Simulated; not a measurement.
Subject: the energy of the reaction as written. Reaction: cell B + H2 (gas) + N2 (gas) → cell A + 2 S (Fddd). Negative: the products are lower in energy.

Cell A: a slab of NbN (rock salt, Fm-3m) cut along (111), 7 atoms, hexagonal cell of 3.10 Å (8.3 Å²), symmetry P-3m1 within 0.02 Å, 6.9 Å thick under 16 Å of vacuum, in-plane vectors held at the crystal's; planes from bottom to top: H | N | Nb | C | Nb | N | H; added, foreign or displaced atoms, above the top plane and below the bottom plane and within the planes: C bound to 6 Nb at 2.18 Å; two times H bound to 1 N at 1.02 Å; spin state with PBE: run without spin, k-point mesh 11×11×1.
```
CELL_PARAMETERS angstrom
      3.10049     0.00000     0.00000
     -1.55025     2.68511     0.00000
      0.00000     0.00000    22.57370
ATOMIC_POSITIONS crystal
  Nb 0.00000 0.00000 0.44482
  C  0.33333 0.66667 0.50000
  Nb 0.66667 0.33333 0.55518
  N  0.00000 0.00000 0.60869
  N  0.66667 0.33333 0.39131
  H  0.00000 0.00000 0.65391
  H  0.66667 0.33333 0.34609
```

Cell B: a slab of composition Nb2CS2, 5 atoms, hexagonal cell of 3.27 Å (9.3 Å²), symmetry P-3m1 within 0.02 Å, 5.6 Å thick under 16 Å of vacuum, in-plane vectors held at the given values, so it may be strained; planes from bottom to top: S | Nb | C | Nb | S; a model cell; spin state with PBE: run without spin, k-point mesh 10×10×1.
```xyz
5
Lattice="3.2700 0.0000 0.0000 -1.6350 2.8319 0.0000 0.0000 0.0000 21.6000" Properties=species:S:1:pos:R:3 pbc="T T T"
Nb     0.0000     0.0000     9.6156
C      0.0000     1.8879    10.8000
Nb     1.6350     0.9440    11.9844
S      0.0000     0.0000    13.6197
S      1.6350     0.9440     7.9803
```

Reference: S (Fddd), 32 atoms in the cell, k-point mesh 4×4×4 on the run's own vectors. Conventional cell: a = 10.3249 Å, b = 12.6972 Å, c = 24.3792 Å, α = 90.00°, β = 90.00°, γ = 90.00°.

Reference: an isolated H2 molecule (singlet) in a box of 11 × 11 × 13 Å.

Reference: an isolated N2 molecule (singlet) in a box of 11 × 11 × 13 Å.

Plane-wave PAW calculations with the program, its PAW set soft_1, cutoff 420 eV, 500 eV for r2SCAN. The structures are at rest with PBE+D3(BJ), within the held lattices; other levels are single points on them. Neutral cells; Fermi-Dirac smearing of at most 0.05 eV in the solids, energies taken to zero width. The lattices are those relaxed with PBE+D3(BJ) or held as stated, so at other levels the solids can be strained, which adds to the spread. Larger cells are relaxed from a start prepared with the learned potential CHGNet, on a coarser mesh till forces fall under 0.03 eV/Å, which some starts already meet. A dispersion term (D3(BJ), or D4 for r2SCAN) was computed beside these levels and is taken off wherever the name lacks it. Space groups of crystals are read within 0.01 Å. No zero-point or thermal terms. The structures are the rest points that the relaxations reached, not proven lowest. No Hubbard U is applied. Values are for these cell sizes. The cells' k-point meshes differ in density, so the last digit is unsettled. Cell A has symmetry P-3m1 within 0.02 Å and got no random move, so less symmetric positions, which may lie lower, weren't tried. Cell B has symmetry P-3m1 within 0.02 Å and got no random move, so less symmetric positions, which may lie lower, weren't tried.

**Question.** Give the value at the level PBE.

**Answer.** 0.92 eV, for cell B + H2 (gas) + N2 (gas) → cell A + 2 S (Fddd).

**Question.** List the value at the remaining levels and say how far they part.

**Answer.** 
```csv
Method,value (eV),less PBE
PBE+D3(BJ),0.75,-0.17
r2SCAN,0.75,-0.17
r2SCAN+D4,0.59,-0.33
```

The levels shown span 0.33 eV, from r2SCAN+D4 (0.59) to PBE (0.92).
